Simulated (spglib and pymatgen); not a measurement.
Here is the system:

```
CELL_PARAMETERS angstrom
     -2.87154     2.87154     4.38793
      2.87154    -2.87154     4.38793
      2.87154     2.87154    -4.38793
ATOMIC_POSITIONS crystal
  Ba 0.25000 0.75000 0.50000
  Ba 0.75000 0.25000 0.50000
  Cu 0.00000 0.00000 0.00000
  Os 0.50000 0.50000 0.00000
  O  0.27841 0.27841 0.00000
  O  0.72159 0.72159 0.00000
  O  0.72130 0.75431 0.47561
  O  0.27870 0.24569 0.52439
  O  0.75431 0.27870 0.03301
  O  0.24569 0.72130 0.96699
```

**Question.** What is the symmetry of this crystal? Give space group, standard cell and sites.

**Answer.** Tetragonal, point group 4/m, Pearson symbol tI20; the primitive cell holds 10 atoms. Sites, in one of the equivalent choices of origin:

Space group I4/m (No. 87); a = b = 5.7431 Å, c = 8.7759 Å, α = β = γ = 90.00°

```json
[
 {"atom": "Ba", "site": "4d", "symmetry": "-4..", "x": "0.0000", "y": "0.5000", "z": "0.2500"},
 {"atom": "Cu", "site": "2a", "symmetry": "4/m..", "x": "0.0000", "y": "0.0000", "z": "0.0000"},
 {"atom": "Os", "site": "2b", "symmetry": "4/m..", "x": "0.0000", "y": "0.0000", "z": "0.5000"},
 {"atom": "O", "site": "4e", "symmetry": "4..", "x": "0.0000", "y": "0.0000", "z": "0.2784"},
 {"atom": "O", "site": "8h", "symmetry": "m..", "x": "0.2457", "y": "0.2787", "z": "0.0000"}
]
```

Structure: Materials Project mp-1078741, relaxed with DFT. Worked out with spglib and pymatgen to 0.01 Å.
